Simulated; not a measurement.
Input and output of a self-consistent single point for the (111) slab of Yb (cut from a parent of space group no. 225; 4 atoms in the cell) (unnamed code).

Method: PBE (plane waves, PAW; the unnamed code).

```xyz
4
Lattice="3.8943 0.0000 0.0000 1.9472 3.3726 0.0000 0.0000 0.0000 23.5391" Properties=species:S:1:pos:R:3 pbc="T T T"
Yb     0.0000     0.0000     7.0000
Yb     1.9472     1.1242    10.1797
Yb     3.8943     2.2484    13.3594
Yb     0.0000     0.0000    16.5391
```

Reference input (self-consistent single point, DFT, PBE, plane waves, default PAW files): basis.ecutwfc = 420 eV; kpoints.mp_grid.grid = 9 9 1; hamiltonian.xc = pbe; hamiltonian.pseudopotentials = {kind: paw} (the program's default PAW files); scf.occupations.method = fermi_dirac; scf.occupations.width = 0.1 eV. This run's input differs from it in these lines:

Input for the unnamed code:
```diff
@@ -14,3 +14,3 @@
   mp_grid:
-    grid: [9, 9, 1]
+    grid: [25, 25, 1]
 hamiltonian:
```

Output, abridged:

```
SCF iter   1: F=—  HF=-55179.244552 eV  |F-HF|=—  |Δ(HF+E_count)|=         —  Δρ=7.22e-3  dr2=8.35e-1  ethr=1.77e-3  ⟨swp⟩=7.7  Hψ=16054  notcnv=0
all-band conjugate gradients solve this SCF's bands
preconditioner: auto → LDOS
SCF iter   2: F=—  HF=-55179.198127 eV  |F-HF|=—  |Δ(HF+E_count)|=   4.64e-2  Δρ=8.02e-3  dr2=2.58e-1  ethr=8.70e-4  ⟨swp⟩=3.0  Hψ=5561  notcnv=0
   [... lines left out ...]
SCF iter  11: F=—  HF=-55179.186062 eV  |F-HF|=—  |Δ(HF+E_count)|=   1.32e-6  Δρ=2.87e-5  dr2=4.27e-6  ethr=1.15e-8  ⟨swp⟩=1.1  Hψ=3776  notcnv=0
SCF iter  12: F=—  HF=-55179.186061 eV  |F-HF|=—  |Δ(HF+E_count)|=   1.16e-7  Δρ=1.11e-5  dr2=5.10e-7  ethr=4.45e-9  ⟨swp⟩=1.3  Hψ=3856  notcnv=0
SCF iter  13: F=—  HF=-55179.186061 eV  |F-HF|=—  |Δ(HF+E_count)|=   1.13e-7  Δρ=4.93e-6  dr2=1.27e-7  ethr=5.31e-10  ⟨swp⟩=2.0  Hψ=6579  notcnv=0
SCF iter  14: F=-55179.186061 eV  HF=-55179.186061 eV  |F-HF|=4.48e-8  |Δ(HF+E_count)|=   1.04e-7  Δρ=2.94e-6  dr2=2.82e-8  ethr=1.04e-10  ⟨swp⟩=6.5  Hψ=17623  notcnv=0
SCF 1 converged in 14 iterations: F = -55179.186061 eV  dr2 = 2.82e-8
Free energy (F): -55179.186061 eV
Internal energy: -55178.827853 eV  (E = F + TS)
E sigma→0 (E₀):  -55179.006957 eV
Entropy (-TS):   -0.358209 eV (-89.552 meV/atom)
Fermi energy:    3.637302 eV
--- Forces (eV/Å), atoms counted from 1 ---
  atom   1  Yb     0.00000000     0.00000000     0.22720969
  atom   2  Yb    -0.00000000    -0.00000000    -0.05389747
  atom   3  Yb     0.00000000     0.00000000     0.05389747
  atom   4  Yb    -0.00000000    -0.00000000    -0.22720969
--- Stress (GPa, compression-positive) ---
       -1.041508      -0.000000      -0.000000
       -0.000000      -1.041508      -0.000000
       -0.000000      -0.000000      -1.035393
  P = ⅓ Tr σ = -1.0395 GPa (-10.395 kbar)
  The stress holds the Pulay correction. Without it, at fixed plane waves, as pw.x and ABINIT print it: P = -1.0667 GPa
```

The run converged in 14 iterations. Against the reference run the free energy goes down by 1.1 meV/atom and the largest force hardly changes (0.230 to 0.227 eV/Å).

The starting cell has typed, rounded lattice constants, without a prior relaxation at this level. The slab is cut from that crystal, and its faces are unrelaxed. Its lattice was rescaled by up to half a per cent. Spin-orbit coupling is off. Spin polarisation is off.

Cost on one core of a shared machine: roughly 40 s.
